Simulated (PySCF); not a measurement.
AlH2, SMILES [AlH2], multiplicity 2. Atoms are numbered in the order given.

```xyz
3

Al     0.0000     0.0000     0.1096
H      0.0000     1.3709    -0.7124
H      0.0000    -1.3709    -0.7124
```
Charge 0, spin multiplicity 2.

Coordinates come from a ωB97X-D3(BJ)/def2-TZVPD optimisation. The multiplicity is an assumed one; other spin states were not compared. The isomer is the one that the SMILES or the coordinates give; other isomers of the formula were not compared.

Calculation: PBE0/pcH-1 run with PySCF.

Unrestricted Kohn–Sham, ⟨S²⟩ = 0.751. Hyperfine tensors hold the contact and dipolar terms, without spin-orbit corrections.

Computed hyperfine couplings:
```tsv
nucleus	A(iso) (MHz)	A(iso) (G)	dipolar principal values (MHz)
27Al no. 1	716.5	255.7	-60.1, -57.4, 117.5
1H no. 2	141.5	50.5	-4.6, 0.4, 4.3
1H no. 3	141.5	50.5	-4.6, 0.4, 4.3
```

And the g tensor (effective nuclear charges for spin-orbit coupling, GIAO)? (An estimate is asked for; the answer gives what the named calculation found.)

principal values 1.9925, 2.0022, 2.0034; isotropic 1.9994.
